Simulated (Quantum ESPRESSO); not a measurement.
Cs2RbAsF6, space group I4/mmm (No. 139):

```yaml
crystal:
  lattice:
    - [0.00000, 4.84292, 4.69908]
    - [4.84292, 0.00000, 4.69908]
    - [4.84292, 4.84292, 0.00000]
  atoms:
    - { symbol: Cs, position: [0.75000, 0.75000, 0.75000] }
    - { symbol: Cs, position: [0.25000, 0.25000, 0.25000] }
    - { symbol: Rb, position: [0.50000, 0.50000, 0.50000] }
    - { symbol: As, position: [0.00000, 0.00000, 0.00000] }
    - { symbol: F, position: [0.78402, 0.21598, 0.21598] }
    - { symbol: F, position: [0.21598, 0.78402, 0.78402] }
    - { symbol: F, position: [0.21598, 0.78402, 0.21598] }
    - { symbol: F, position: [0.78402, 0.21598, 0.78402] }
    - { symbol: F, position: [0.21888, 0.21888, 0.78112] }
    - { symbol: F, position: [0.78112, 0.78112, 0.21888] }
```
The cell was made here from a computed Materials Project entry: strained by -2 % along the cube axis and by +1 % across it, atoms relaxed (PBE without dispersion, pw.x of a modified build of Quantum ESPRESSO, symmetry kept). The parent is Cs2RbAsF6 in Fm-3m; whether this form has been observed was not checked. Stability against distortions was not tested.

| site | Wyckoff letter | site symmetry |
|---|---|---|
| Cs | d | -4m2 |
| Rb | b | 4/mmm |
| As | a | 4/mmm |
| F1 | h | m2m |
| F2 | e | 4mm |

Cores are frozen. Against all-electron runs on small test molecules, this scheme's |Vzz| missed by −8 % on As, −6 to +4 % (−29 % in KF) on F. Rb had no test against all-electron runs.

Question: Where does symmetry force the field gradient to vanish or to be axial, and what does PBE PAW (JTH datasets; density from pw.x of Quantum ESPRESSO, gradients reconstructed from it by a script) give?

Answer: 
```
site                                by symmetry  Vzz (a.u.)   η_Q
----  -----------------------------------------  ----------  ----
Cs    axial, η = 0 (an axis of order 3 or more)  under 0.02     –
Rb    axial, η = 0 (an axis of order 3 or more)      -0.252  0.00
As    axial, η = 0 (an axis of order 3 or more)      -0.119  0.00
F1                                    η is free       0.733  0.04
F2    axial, η = 0 (an axis of order 3 or more)       0.702  0.00
```
